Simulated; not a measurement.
# Bethe-Salpeter calculation for BaS (Fm-3m)

Wanted: the optical gap of BaS (Fm-3m), as against its quasiparticle gap.

Program: an electronic-structure code. Level of theory: G0W0 and the Bethe-Salpeter equation on PBE, plane waves, PAW. Results are calculated unless marked as measured.

### Step 1. Starting point

It takes space group Fm-3m (No. 225, cubic). The conventional cell has a = 6.388 Å, b = 6.388 Å, c = 6.388 Å, α = 90.00°, β = 90.00°, γ = 90.00°. Ba has 6 S at 3.19 Å nearest. Nearest to S lie 6 Ba at 3.19 Å. Farther neighbours and most contacts between anions are not listed.

The cell and positions come from the Crystallography Open Database and are kept as given unless a step says otherwise. Spin-orbit coupling is left out unless a step names it.

### Step 2. G0W0 for the gap opening

G0W0 replaces the xc potential by the self-energy, built once from these orbitals. Only a window of levels is corrected, while the sums run over the empty bands that the input names. This step takes PAW set soft_1 files.

This step: G0W0 on PBE, plane waves, PAW; PAW set soft_1.

Input file input.yaml:

```yaml
crystal:
  lattice:
    - [0.0, 3.19375, 3.19375]
    - [3.19375, 0.0, 3.19375]
    - [3.19375, 3.19375, 0.0]
  atoms:
    - { symbol: Ba, position: [0.0, 0.0, 0.0] }
    - { symbol: S, position: [0.5, 0.5, 0.5] }
kpoints:
  mp_grid: { grid: [4, 4, 4] }
hamiltonian:
  xc: pbe
  pseudopotentials: { kind: paw, paw: { folder: soft_1 } }
scf:
  occupations: { method: fixed }
gw:
  n_empty_bands: 418
  ecut_chi: 200.0
  qp_bands: [v2, c2]
  qp_kpoints: band_edges
  screening: { model: contour_deformation }
```

Launch:

```bash
$ dft run input.yaml --threads 24 --pin off --max-ram 82944MiB --backend cuda --events-out ev --progress --plain --runs-dir out --devices 1 --max-vram 78GiB
```

Numbers of over 12 decimals in the logs are rounded to 6 here.

What it wrote:

```text
GPUs: using 1 of 1 available (devices: 1).
Engine: dft, aarch64-unknown-linux-gnu
Pseudopotentials: kind: paw
Pseudopotential: Ba, paw, valence charge 10, recommended cutoff 420 eV (normal), soft_1/Ba.paw
Pseudopotential: S, paw, valence charge 6, recommended cutoff 420 eV (normal), soft_1/S.paw
Functional definition: PBE
  parameter kappa = 0.804
  parameter beta = 0.066725
  exchange = pbe_x(kappa = kappa, mu = beta*pi^2/3)
  correlation = pbe_c(beta = beta)
device memory: the entry about to start is reckoned to put 2.0 GiB on a device that reports 180.7 GiB free (of which the cap on the GPU budget leaves the run 78.0 GiB)
GPU FFT provider: cuFFT
GPU libraries: cuBLAS 13.8.1, cuFFT 12.4.0, cuSOLVER 12.3.2
GPU matrix products: emulated (plane waves: as basis.precision tells), large ones in fixed point in workspaces of 1.00 GiB
Crystal: 2 atoms, lattice volume = 65.153 Å³
Basis set: ecut = 420 eV, 1243 PW (Γ)
Bands: 12, of which v1, the nominal top of the filled ones, is band 8 counted from 1 (7 counted from 0)
Symmetry: 48 space group operations
Space group: Fm-3m (ITA 225), of the structure as read, at distance tolerance 4.0e-5 Å
k-points: 8 of 64
Non-local potential: Ba, projectors of the file, l = 0: 3, l = 1: 2, l = 2: 2, l = 3: 2
Non-local potential: S, projectors of the file, l = 0: 2, l = 1: 2, l = 2: 1
PAW form: soft (Blöchl's): semilocal exchange-correlation on the pseudo side does not see the compensation charge
PAW one-centre angular grid: Ba, 194 points (default); XC on 64 Gauss nodes
PAW one-centre angular grid: S, 110 points (default); XC on 64 Gauss nodes
[...]
gw.qp_kpoints: band_edges: 6 of 8 stored k-points solved, in 1 pass; an edge of the gap read off the rows below is read off those points alone
    valence top: of the k-points left out ik 1 came nearest to being solved in a further pass, in band 8 (counted from 1, as in the quasiparticle table): it holds the edge there only if its correction is more favourable than any solved in that band by at least 0.579 eV; those differ by 0.050 eV
    conduction bottom: of the k-points left out ik 4 came nearest to being solved in a further pass, in band 9 (counted from 1, as in the quasiparticle table): it holds the edge there only if its correction is more favourable than any solved in that band by at least 1.199 eV; those differ by 0.241 eV
    ik  band        ε_KS         Σx   Σc(E_QP)       V_xc       Z   E_QP_lin       E_QP  E_QP is
     0     7      5.8086   -17.6004     1.9770   -14.5689  0.7505     4.7313     4.7542  root
     0     8      5.8086   -17.6004     1.9770   -14.5689  0.7505     4.7313     4.7542  root
     0     9      9.4954    -5.5856    -3.8461    -9.6112  0.8052     9.6754     9.6749  root
     0    10      9.7703    -5.4150    -4.0750    -9.9499  0.7975    10.2339    10.2302  root
     2     7      4.7957   -16.7367     2.2973   -13.3514  0.7389     3.6762     3.7077  root
     2     8      4.7957   -16.7367     2.2973   -13.3514  0.7389     3.6762     3.7077  root
     2     9     11.3587    -4.9556    -4.1272    -9.4392  0.7854    11.7168    11.7151  root
     2    10     11.4422    -6.9739    -4.5253   -11.9418  0.7603    11.8898    11.8848  root
[...]
7     7      5.3850   -17.2865     2.0823   -14.0996  0.7521     4.2530     4.2803  root
     7     8      5.3850   -17.2865     2.0823   -14.0996  0.7521     4.2530     4.2803  root
     7     9     10.1022    -5.7881    -4.1115   -10.3166  0.7869    10.5210    10.5191  root
     7    10     10.1022    -5.7881    -4.1115   -10.3166  0.7869    10.5210    10.5191  root
[key lines of the parts left out:]
SCF converged after 7 iterations
Free energy (F): -6856.016641 eV
Fermi energy:    5.808615 eV
```

Elapsed: 2.6 s, on 1 × NVIDIA GB200 (shared by 2 runs) with 24 threads of Arm Neoverse V2, shared host; peak memory 1.5 GiB.

Numbers from this step:

- bands summed: 426
- RPA ε∞ on this mesh (eigenvalues): 4.644, 4.644, 4.644
- plane waves in the screening matrix: 411
- q-points in the mesh: 64
- G0W0 gap on the mesh: 3.516 eV
- k of the valence top: 0, 0, 0
- k of the conduction bottom: 0, -0.5, -0.5
- starting gap on the mesh: 2.202 eV
- Z at the valence top: 0.7505
- Z at the conduction bottom: 0.8079
- least direct G0W0 gap on the computed points: 3.644 eV

The gap on the mesh goes from 2.20 eV to 3.52 eV, a correction of +1.31 eV. Between the two edge states, bare exchange in place of the xc potential would open the gap by 6.91 eV, and correlation takes back 5.59 eV.

The least gap on the mesh changes by +1.314 eV and the levels at the start's least direct gap part by 1.337 eV; the latter is taken as a rigid shift (scissors) of the empty bands in the next step.

### Step 3. Excitons and spectrum

Light makes an electron and a hole together. The Bethe-Salpeter equation adds their screened attraction and their exchange, in a window of bands around the gap. The screening is rebuilt for this mesh, statically, with 105 empty bands and 150 eV, which need not match the G0W0 run that gave the shift.

This step: Bethe-Salpeter equation with static RPA screening on PBE, plane waves, PAW; PAW set soft_1.

input.yaml, the sections that differ from step 2:

```yaml
kpoints:
  mp_grid: { grid: [6, 6, 6] }
gw:
  n_empty_bands: 105
  ecut_chi: 150
  qp_bands: [v1, c1]
  qp_kpoints: []
  bse:
    transition_bands: [v3, c4]
    qp_source: scissors
    spin: both
    broadening: 0.15
    e_max: 10
    de: 0.1
    n_excitons: 12
    scissors: 1.337
# crystal, hamiltonian, scf: as in step 2
```

What it wrote:

```text
GPUs: using 1 of 1 available (devices: 1).
[...]
GPU FFT provider: cuFFT
GPU libraries: cuBLAS 13.8.1, cuFFT 12.4.0, cuSOLVER 12.3.2
[...]
Crystal: 2 atoms, lattice volume = 65.153 Å³
Basis set: ecut = 420 eV, 1243 PW (Γ)
Bands: 12, of which v1, the nominal top of the filled ones, is band 8 counted from 1 (7 counted from 0)
[... 1 set-up line left out ...]
[...]
k-points: 16 of 216
[...]
GPU buffer pool allocated for 32768 grid points (all kernels)
[...]
SCF iter   1: F=—  HF=-6856.112868 eV  |F-HF|=—  |Δ(HF+E_count)|=         —  Δρ=2.17e-2  dr2=5.00e-1  ethr=3.10e-3  ⟨swp⟩=5.6  Hψ=1123  notcnv=0  defer=23
[...]
SCF iter   7: F=-6856.020714 eV  HF=-6856.020714 eV  |F-HF|=1.46e-8  |Δ(HF+E_count)|=   4.46e-7  Δρ=3.59e-6  dr2=1.67e-8  ethr=6.25e-10  ⟨swp⟩=6.0  Hψ=1406  notcnv=0
SCF 1 converged in 7 iterations: F = -6856.020714 eV  dr2 = 1.67e-8
[...]
NSCF: frozen V_eff on 16 k-points, pencils in batches of 32, up to order 48
[...]
NSCF: frozen V_eff on 16 k-points
G₀W₀ screening: q 1/16
[... further progress lines ...]
BSE kernel: spin channel 1/2
BSE solve: spin channel 1/2
BSE kernel: spin channel 2/2
BSE solve: spin channel 2/2
[...]
SCF converged after 7 iterations
Free energy (F): -6856.020714 eV
[...]
Internal energy: -6856.020714 eV  (E = F + TS)
E sigma→0 (E₀):  -6856.020714 eV
Fermi energy:    5.803739 eV
[...]
--- Band table (eV; the first three rows and the last of 16) ---
  k-point 0: bands = [... 4 lower, -4.4855, 5.8037, 5.8037, 5.8037, 9.4928, 9.7699, 9.7699, 9.7699]
  k-point 1: bands = [... 4 lower, -3.9967, 5.1848, 5.4888, 5.4888, 9.7694, 10.1560, 10.1560, 10.4521]
  k-point 2: bands = [... 4 lower, -3.4470, 4.3061, 4.9960, 4.9960, 10.2680, 11.2000, 11.2000, 11.9112]
  k-point 15: bands = [... 4 lower, -3.9616, 4.9604, 5.3483, 5.4769, 9.0546, 11.3088, 12.0657, 12.8279]
--- G₀W₀: static screening alone, 216 q-points, 105 empty bands' worth ---
[...]
no quasiparticle row is asked (gw.qp_kpoints: []): no self-energy is formed
--- BSE, the full Hamiltonian: transition bands 6..12 (1-based), QP source scissors Δ = 1.3370 eV, η = 0.1500 eV ---
  direct gap over the transition bands E_g = 3.6476 eV
  independent-particle ε₂ (isotropic): the first peak in photon energy that reaches 0.5 of the largest value on the photon grid stands at 6.5000 eV
  singlet: D = 2619 transitions (at most N_k N_v N_c = 216·3·5), matrices of 2.30 MB by symmetry, their asymmetry as assembled 6.00e-13
    solver: dense (2619 poles)
    ε₂ (isotropic): the first peak in photon energy that reaches 0.5 of the largest value on the photon grid stands at 4.1000 eV
    lowest excitons Ω (binding E_g − Ω): Ω1 = 3.2769 eV (0.3707 eV) Ω2 = 3.2769 eV (0.3707 eV) Ω3 = 3.2769 eV (0.3707 eV)
  triplet (exchange-off; dark — its exciton energies are the physical product): D = 2619 transitions (at most N_k N_v N_c = 216·3·5), matrices of 2.30 MB by symmetry, their asymmetry as assembled 6.00e-13
    solver: dense (2619 poles)
[...]
```

Elapsed: 3.2 s, on 1 × NVIDIA GB200 (shared by 2 runs) with 24 threads; peak memory 1.5 GiB.

This step gave:

```
RPA ε∞ on this mesh (eigenvalues)                              : 4.442, 4.442, 4.442
lowest singlet exciton                                         : 3.277 eV
binding of the lowest state below the direct gap               : 0.3707 eV
first strong exciton (over a fiftieth of the strongest listed) : 3.291 eV
direct gap of the transition levels                            : 3.648 eV
transitions in the window                                      : 2619
lowest triplet exciton                                         : 3.254 eV
triplet binding                                                : 0.3937 eV
```

The binding is 0.97 times the screened Coulomb term of one mesh cell (0.38 eV), so it is not shown settled.

The lowest singlet stands at 3.277 eV, 0.371 eV under the least direct gap on its mesh.

Singlet. Exciton lines, with heights relative to the strongest:

```csv
position (eV),lines merged,label,"weight, relative"
3.277,3,binding 0.371 eV,0.0
3.291,3,binding 0.357 eV,100
3.622,2,binding 0.026 eV,0.0
3.623,3,binding 0.025 eV,0.0
3.629,1,binding 0.018 eV,0.0
```

Labels count from the least direct gap. A state built on deeper or higher bands can be bound though it lies near or above that gap.

Lorentzian half-width 0.15 eV; transition window only. Limits: finite bands, cutoff and mesh; no spin-orbit coupling; exciton not shown settled in the k mesh. ε₂ against photon energy; read off at these points:

```csv
photon energy (eV),BSE xx=yy=zz,"no interaction, no local fields xx=yy=zz"
0.00,0,0
0.30,0.00943,0.00551
0.70,0.0230,0.0132
1.00,0.0348,0.0196
1.40,0.0548,0.0296
1.70,0.0756,0.0389
2.10,0.119,0.0553
2.40,0.180,0.0732
2.80,0.396,0.114
3.10,1.24,0.180
3.40,2.46,0.399
3.80,2.20,1.03
4.10,4.24,1.30
4.50,3.19,2.82
4.80,3.44,2.34
5.20,4.95,3.04
5.30,6.05,2.59
5.50,4.49,2.75
5.90,5.38,3.11
6.10,6.07,3.32
6.20,5.29,3.55
6.60,4.91,5.67
6.70,6.49,4.64
6.90,4.75,4.03
7.20,4.28,7.56
7.50,4.55,5.24
7.60,3.70,5.34
7.90,3.20,6.99
8.30,2.04,6.46
8.60,1.34,4.84
9.00,0.451,3.23
9.30,0.272,1.15
9.70,0.135,0.442
10.00,0.0996,0.246
```

### Step 4. Results

```json
{
  "direct gap of the transition levels": "3.648 eV",
  "lowest singlet exciton": "3.277 eV (not shown settled in the k mesh)",
  "binding of the lowest state below the direct gap": "0.371 eV (not shown settled in the k mesh)",
  "first strong exciton (over a fiftieth of the strongest listed)": "3.291 eV (not shown settled in the k mesh)",
  "lowest triplet exciton": "3.254 eV (not shown settled in the k mesh)",
  "BSE settings": "6×6×6 mesh, bands v3 to c4, scissors 1.337 eV, screening to 150 eV, broadening 0.15 eV",
  "known limits": "not at the basis limit; no spin-orbit coupling"
}
```

The lowest singlet lies at 3.277 eV, 0.371 eV below the direct gap of 3.648 eV; it is dark (under 2 % of the strongest listed), and the first strong state is at 3.291 eV. The lowest triplet lies 23 meV below the lowest singlet, which need not be its partner. Averaged over the axes and within the window, the tallest peak of ε₂ lies at 7.2 eV without the electron-hole interaction and at 6.7 eV with it (not always the same feature), and its height goes from 7.6 to 6.5; the share of the area under ε₂ that lies below the direct gap goes from 2 % (broadening alone) to 8 %. One cell of this mesh carries a screened Coulomb term of about 0.38 eV (Madelung constant of a cube times e² over ε∞ and the supercell's size), and the binding is 0.97 times that, so much of it may be the mesh's own, and it is not shown settled. A rigid shift treats all transitions alike. In the G0W0 table the openings from the upper filled bands to the empty bands at the same k run from +1.23 to +1.81 eV (median +1.51), where the shift is +1.34 eV, so peaks stand off by such differences. Screening is static and electronic alone, with no phonons, and the spectrum holds only transitions inside the band window. The many-body steps are scalar-relativistic: spin-orbit coupling is not in them.

[Paths, hosts, dates, memory and timing lines, banners, echoed tables and standing remarks are left out of the program output.]

[Logs are printed without paths, hosts, clocks, repeated set-up lines and the standing remarks that a program may print on its own settings, such as how far it seeks lower states.]

[Runs of the session that timed out or met a known fault of the program may be left out.]

[Cells called generated may have been cut or substituted from an entry of the Crystallography Open Database or the Materials Project.]

[Hosts, paths, dates, database ids (printed as entryN), source tags and the programs' standing remarks are cut or masked in the printed files.]
